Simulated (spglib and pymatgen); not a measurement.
The cell below is in an arbitrary setting: basis, origin, orientation and order of atoms are not standard.

```
CELL_PARAMETERS angstrom
      2.38814     1.13806     4.55390
     -5.48549     3.54118    -1.05364
     -6.28440    -6.47195    -4.22300
ATOMIC_POSITIONS crystal
  La 0.33610 0.91748 0.69116
  La 0.33610 0.41748 0.19116
  Ni 0.66943 0.58414 0.02450
  Ni 0.00276 0.75081 0.85783
  Ni 0.66943 0.08414 0.52450
  Ni 0.00276 0.25081 0.35783
  Rh 0.83610 0.41748 0.69116
  Rh 0.33610 0.41748 0.69116
  Rh 0.33610 0.66748 0.44116
  Rh 0.33610 0.16748 0.94116
  Rh 0.33610 0.91748 0.19116
  Rh 0.83610 0.91748 0.19116
```

Task: Reduce this cell to its standard setting and name the space group.

Result: Hexagonal, point group 6/mmm, Pearson symbol hP6; the primitive cell holds 6 atoms. Sites, in one of the equivalent choices of origin:

Space group P6/mmm (No. 191); a = b = 5.2665 Å, c = 4.0005 Å, α = β = 90.00°, γ = 120.00°

```
atom  site  symmetry       x       y       z
----  ----  --------  ------  ------  ------
La      1a     6/mmm  0.0000  0.0000  0.0000
Ni      2c      -6m2  0.3333  0.6667  0.0000
Rh      3g       mmm  0.5000  0.5000  0.5000
```

The structure is the DFT-relaxed one (GGA, GGA+U or r2SCAN) of Materials Project entry mp-1018742. Worked out with spglib and pymatgen to 0.01 Å.
